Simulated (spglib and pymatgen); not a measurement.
Simulated powder pattern, Fe Kα, λ = 1.93735 Å (kinematic, ideal powder, no thermal factors, no anomalous dispersion; the 14 strongest lines at most, above 1 %, up to 2θ = 90°):

```json
[
 {"2θ (°)": "16.32", "I/Imax (%)": "5.2"},
 {"2θ (°)": "32.97", "I/Imax (%)": "40"},
 {"2θ (°)": "34.12", "I/Imax (%)": "100"},
 {"2θ (°)": "42.58", "I/Imax (%)": "77"},
 {"2θ (°)": "45.00", "I/Imax (%)": "40"},
 {"2θ (°)": "45.89", "I/Imax (%)": "8.4"},
 {"2θ (°)": "54.88", "I/Imax (%)": "90"},
 {"2θ (°)": "59.62", "I/Imax (%)": "49"},
 {"2θ (°)": "61.79", "I/Imax (%)": "48"},
 {"2θ (°)": "69.16", "I/Imax (%)": "4.0"},
 {"2θ (°)": "71.84", "I/Imax (%)": "19"},
 {"2θ (°)": "72.51", "I/Imax (%)": "27"},
 {"2θ (°)": "77.06", "I/Imax (%)": "11"},
 {"2θ (°)": "79.64", "I/Imax (%)": "15"}
]
```

Task: Pick the candidate that matches the pattern.
A. YSF, P4/nmm, origin choice 1 (No. 129), a = b = 3.7730 Å, c = 6.8267 Å, α = β = γ = 90.00°
B. YOF, R-3m, hexagonal axes (No. 166), a = b = 3.7957 Å, c = 18.8899 Å, α = β = 90.00°, γ = 120.00°
C. Rb3YF6, I4/mmm (No. 139), a = b = 7.1742 Å, c = 9.6462 Å, α = β = γ = 90.00°
D. BaY2F8, C2/m (No. 12), a = 6.9797 Å, b = 10.5126 Å, c = 4.2655 Å, α = γ = 90.00°, β = 99.75°

Result: A, YSF, P4/nmm, origin choice 1 (No. 129), a = b = 3.7730 Å, c = 6.8267 Å, α = β = γ = 90.00°

Other candidates: YOF, DFT-relaxed, Materials Project mp-3637; Rb3YF6, DFT-relaxed, Materials Project mp-7617; BaY2F8, DFT-relaxed, Materials Project mp-768240.

Structure: Materials Project mp-10086, relaxed with DFT. Analysis: spglib and pymatgen, 0.01 Å.
